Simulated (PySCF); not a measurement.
Gas-phase reaction: SiHCl + SiHF2 ⇌ 2 SiHF + Cl

Method: PySCF energies plus ideal-gas RRHO corrections (1 bar). † marks an energy on the PBE0/def2-TZVP geometry and frequencies; other levels use their own. MP2 freezes the core. 6-31G* has spherical d functions here. Open shells (unrestricted): SiHF2 (multiplicity 2), Cl (multiplicity 2); the rest are closed-shell singlets. Spin-orbit splitting is ignored; it lowers the true energy and changes the entropy of Cl. B3LYP is the form with VWN-RPA correlation. SiHCl, SiHF2, SiHF: computed as isolated molecules; such fragments, hydroxides, amides, oligomers or adducts are transient or little studied in the gas. MP2 isn't extrapolated to the basis-set limit.

| level | ΔH°(298 K), kJ |
|---|---|
| B3LYP/def2-TZVP† | 330 |
| BLYP/def2-TZVP† | 320 |
| HF/6-31G* | 280 |
| HF/def2-TZVP† | 303 |
| MP2/def2-SVP† | 326 |
| MP2/def2-TZVPP† | … |
| PBE/def2-TZVP† | … |
| PBE0/def2-TZVP | … |
| LDA/def2-TZVP† | … |
| ωB97X-V/def2-TZVP† | 346 |

Question: Complete the blanks.

Answer: 
- MP2/def2-TZVPP†, ΔH°(298 K), kJ: 364
- PBE/def2-TZVP†, ΔH°(298 K), kJ: 360
- PBE0/def2-TZVP, ΔH°(298 K), kJ: 362
- LDA/def2-TZVP†, ΔH°(298 K), kJ: 407
